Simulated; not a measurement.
# Input and output of a self-consistent single point for Nb (Im-3m, 1 atom in the cell) (unnamed code)

Level of theory: PBE, PAW files (plane waves; the unnamed code).

This input was run:

Input for the unnamed code:
```yaml
crystal:
  lattice:
    - [-1.658250, 1.658250, 1.658250]
    - [1.658250, -1.658250, 1.658250]
    - [1.658250, 1.658250, -1.658250]
  atoms:
    - { symbol: Nb, position: [0.000000, 0.000000, 0.000000] }
basis:
  ecutwfc: 30.9 Ry
kpoints:
  mp_grid: { grid: [14, 14, 14] }
hamiltonian:
  xc: pbe
  pseudopotentials: { paw: { folder: ./paw }, kind: paw }
scf:
  occupations: { method: fermi_dirac, width: 0.0073 Ry }
output:
  forces: true
  eigenvalues: true
  stress: true
```

Output, abridged:

```
WARN dft: RAYON_NUM_THREADS=1 ignored (pool sized by the plan → 1); use --threads N
Pseudopotentials: kind: paw
Pseudopotential: Nb, paw, valence charge 13
Crystal: 1 atoms, lattice volume = 18.239 Å³
Basis set: ecut = 420.4159175005146 eV, 369 PW (Γ), exchange–correlation on 40×40×40 points (8 copies of the dense FFT grid, shifted against one another)
Bands: 11, of which v1, the nominal top of the filled ones, is band 7 counted from 1 (6 counted from 0)
Symmetry: 48 space group operations
Space group: Im-3m (ITA 229), of the structure as read, at distance tolerance 2.6e-5 Å
k-points: 104 of 2744
Initial density: superposition of atomic densities (chi_scale 0.1, normalization cell)
Initial wavefunctions: pseudopotential atomic-orbital guess
Eigensolver: davidson
Functional: x = pbe(κ = 0.804, μ = 0.2195149727645171), c = pbe(β = 0.06672455060314922)
SCF iter   1: F=—  HF=-4552.796838 eV  |F-HF|=—  |Δ(HF+E_count)|=         —  Δρ=7.79e-2  dr2=1.26e0  ethr=3.10e-3  ⟨swp⟩=5.0  Hψ=6196  notcnv=0
all-band conjugate gradients solve this SCF's bands
preconditioner: auto → none
SCF iter   2: F=—  HF=-4552.342507 eV  |F-HF|=—  |Δ(HF+E_count)|=   4.54e-1  Δρ=2.52e-2  dr2=5.15e-2  ethr=3.10e-3  ⟨swp⟩=2.4  Hψ=3009  notcnv=0  defer=7
SCF iter   3: F=—  HF=-4552.337348 eV  |F-HF|=—  |Δ(HF+E_count)|=   5.16e-3  Δρ=9.72e-3  dr2=6.43e-3  ethr=3.96e-4  ⟨swp⟩=1.5  Hψ=1225  notcnv=0  defer=7
SCF iter   4: F=—  HF=-4552.337405 eV  |F-HF|=—  |Δ(HF+E_count)|=   5.72e-5  Δρ=4.61e-4  dr2=1.15e-5  ethr=4.95e-5  ⟨swp⟩=1.2  Hψ=1243  notcnv=0  defer=7
SCF iter   5: F=—  HF=-4552.337432 eV  |F-HF|=—  |Δ(HF+E_count)|=   2.63e-5  Δρ=7.18e-5  dr2=1.83e-7  ethr=8.83e-8  ⟨swp⟩=2.0  Hψ=1725  notcnv=0  defer=7
SCF iter   6: F=-4552.337432 eV  HF=-4552.337432 eV  |F-HF|=2.68e-9  |Δ(HF+E_count)|=   4.41e-9  Δρ=9.47e-6  dr2=5.71e-9  ethr=7.69e-10  ⟨swp⟩=5.2  Hψ=4879  notcnv=0
SCF 1 converged in 6 iterations: F = -4552.337432 eV  dr2 = 5.71e-9
SCF converged after 6 iterations
Free energy (F): -4552.337432 eV
Harris-Foulkes:  -4552.337432 eV  (|F-HF|=2.68e-9)
Internal energy: -4552.286621 eV  (E = F + TS)
E sigma→0 (E₀):  -4552.312026 eV
Entropy (-TS):   -0.050811 eV (-50.811 meV/atom)
Fermi energy:    17.556777 eV
--- Per-component energies (eV) ---
  E_band       = -70.550462
  E_kinetic    = 373.045849
  E_local      = -654.190874  (includes V_loc(G=0)·N_el)
  E_nonlocal   = 94.875849
  E_hartree    = 217.058965
  E_xc         = -165.716364
  E_vxc        = -200.636635  (∫ρ·V_xc dr)
  E_paw        = -3082.184375  (= ΣΔE_a)
  E_vpaw       = -117.763518  (= ΣTr[D̂ρ^β])
  E_aug_tail   = 0.000039  (compensation charges beyond the density's cutoff)
  E_ewald      = -1335.175710
  E_smearing   = -0.050811  (= −TS)
  E_closure    = 0.000000  (closes the sum)
  Σ components = -4552.337432   (vs F -4552.337432, Δ=0.00e0)
--- Forces (eV/Å), atoms counted from 1 ---
  atom   1  Nb    -0.00000000    -0.00000000     0.00000000
  max |Σ_I F_I| component: 2.05e-32 eV/Å
--- Stress (GPa, compression-positive) ---
       -0.539059      -0.000000      -0.000000
       -0.000000      -0.539059       0.000000
        0.000000      -0.000000      -0.539059
  P = ⅓ Tr σ = -0.5391 GPa (-5.391 kbar)
  The stress holds the Pulay correction. Without it, at fixed plane waves, as pw.x and ABINIT print it: P = -0.5603 GPa
--- Band table (eV; the first three rows and the last of 104) ---
  k-point 0: bands = ["-36.8224", "-12.1574", "-12.1574", "-12.1574", "11.6487", "17.9011", "17.9011", "17.9011", "20.7692", "20.7692", "31.6395"]
  k-point 1: bands = ["-36.8111", "-12.2270", "-12.1786", "-12.1580", "11.8554", "17.7744", "17.8698", "18.0994", "20.5790", "20.7703", "31.8057"]
  k-point 2: bands = ["-36.7791", "-12.4189", "-12.2376", "-12.1595", "12.4290", "17.4411", "17.7251", "18.6822", "20.2588", "20.7892", "32.1414"]
  k-point 103: bands = ["-36.4233", "-13.0527", "-13.0527", "-13.0527", "13.8820", "13.8820", "23.0523", "23.0523", "23.0523", "26.4984", "26.4984"]
```

The run converged in 6 iterations.

The starting cell has typed, rounded lattice constants, without a prior relaxation at this level. Its lattice was rescaled by up to half a per cent. Spin polarisation is off. The unnamed code's pressure includes its estimate of the finite-basis (Pulay) stress.
